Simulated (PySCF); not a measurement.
Gas-phase reaction: Zn + CH₃ → ZnCH₃

Energies from PySCF, thermal terms from the rigid-rotor harmonic-oscillator model, ideal gas at 1 bar. † marks an energy on the PBE0/def2-TZVP geometry and frequencies; other levels use their own. MP2 freezes the core. Open shells (unrestricted): CH₃ (multiplicity 2), ZnCH₃ (multiplicity 2); the rest are closed-shell singlets. Zn: all electrons, no relativistic terms. ZnCH₃: computed as isolated molecules; such fragments, hydroxides, amides, oligomers or adducts are transient or little studied in the gas. MP2 isn't extrapolated to the basis-set limit.

| level | ΔH°(298 K), kJ |
|---|---|
| MP2/def2-SVP† | -82 |
| PBE/def2-SVP | ___ |
| PBE/def2-TZVP† | -73 |
| PBE0/def2-QZVP† | -76 |
| ωB97X-V/def2-TZVP† | ___ |

Complete the blanks.


- PBE/def2-SVP, ΔH°(298 K), kJ: -91
- ωB97X-V/def2-TZVP†, ΔH°(298 K), kJ: -76
